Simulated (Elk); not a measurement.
Elk 10.2.4 runs on several systems. Levels: (1) DFT, PBE, all-electron FP-LAPW, Elk's shipped species files; (2) DFT, PBE, spin-polarised, all-electron FP-LAPW, Elk's shipped species files. Common settings: task = ground state, xctype = 20, maxscl = 100, mixtype = 3 (default), mixsdb = 5 (default), broydpm = [0.4, 0.15] (default), rgkmax = 7 (default), empty states an atom (nempty) = 4 (default), epspot (Hartree) = 1e-06 (default), epsengy (Hartree) = 0.0001 (default).

One run each, counts alone.

| no. | system | kind | level | swidth | ngridk | spinpol | reducebf | cell edges (Å) | k-points after symmetry | largest matrix size | valence states | layout | self-consistent loops |
|---|---|---|---|---|---|---|---|---|---|---|---|---|---|
| 1 | a generated cell (prototype structure at a guessed volume, not a measured phase) of CaH2 (space group P1 as run), 3 atoms | compound, bulk | (1) | 0.001 Hartree | 8×8×8 | not set | not set | 5.9×5.9×5.9 | 512 | 336 | 18 | 4 threads, 1 BLAS thread | 18 |
| 2 | a generated cell (prototype structure at a guessed volume, not a measured phase) of KSn (space group P1 as run), 2 atoms | metal, bulk | (1) | 0.004 Hartree | 6×6×6 | not set | not set | 4.0×4.0×4.0 | 216 | 199 | 23 | 4 threads, 1 BLAS thread | 15 |
| 3 | a generated cell (prototype structure at a guessed volume, not a measured phase) of GdAg (space group P1 as run), 2 atoms, spin-polarised from a ferromagnetic start | metal, bulk, spin-polarised | (2) | 0.004 Hartree | 6×6×6 | true | 0.5 | 3.8×3.8×3.8 | 216 | 157 | 54 | 4 threads, 1 BLAS thread | 30 |
| 4 | a generated cell (prototype structure at a guessed volume, not a measured phase) of NaCoTe2 (space group R-3m), 4 atoms, spin-polarised from a ferromagnetic start, ending non-magnetic | compound, bulk, spin-polarised | (2) | 0.004 Hartree | 8×8×8 | true | 0.5 | 7.6×7.6×7.6 | 65 | 332 | 88 | 4 threads, 1 BLAS thread | 33 |
| 5 | a generated cell (prototype structure at a guessed volume, not a measured phase) of CuF (space group Pmn2_1), 4 atoms, spin-polarised from a ferromagnetic start, ending non-magnetic | compound, long cell, spin-polarised | (2) | 0.004 Hartree | 8×8×1 | true | 0.5 | 2.8×3.3×18.1 | 40 | 1314 | 80 | 4 threads, 1 BLAS thread | 31 |
| 6 | a generated cell (prototype structure at a guessed volume, not a measured phase) of SiAg (space group P-6m2), 2 atoms | compound, bulk | (1) | 0.001 Hartree | 6×6×6 | not set | not set | 3.5×3.5×3.4 | 40 | 134 | 20 | 4 threads, 1 BLAS thread | 15 |
| 7 | a generated cell (prototype structure at a guessed volume, not a measured phase) of TlBi (space group P3_221) (Tl3Bi3), 6 atoms | metal, bulk | (1) | 0.004 Hartree | 6×6×2 | not set | not set | 5.3×5.3×12.1 | 20 | 630 | 75 | 4 threads, 1 BLAS thread | 16 |
| 8 | a generated cell (prototype structure at a guessed volume, not a measured phase) of Gd2Ru (space group Fd-3m) (Gd4Ru2), 6 atoms, spin-polarised from a ferromagnetic start | metal, bulk, spin-polarised | (2) | 0.004 Hartree | 4×4×4 | true | 0.5 | 6.8×6.8×6.8 | 8 | 588 | 152 | 4 threads, 1 BLAS thread | 45 |

Changes, each made alone in every run:
A. mixsdb: 5 (default) → 12

Task: Where does each change help in self-consistent loops, and where does it hurt (bar: 25 % and three or more)?

Result: 
- A helps for 5 and costs for 3; within the bar: 1, 2, 4, 6, 7; another result: 8.

```
no.  before       A (ratio)
---  ------  --------------
1        18        18 (1.0)
2        15        15 (1.0)
3        30        39 (1.3)
4        33        34 (1.0)
5        31       23 (0.74)
6        15        16 (1.1)
7        16        16 (1.0)
8        45  another result
```

Pairs with a ratio agree in their result (bars such as 2.0 meV/atom in energy, 0.050 μB in site moment sizes).
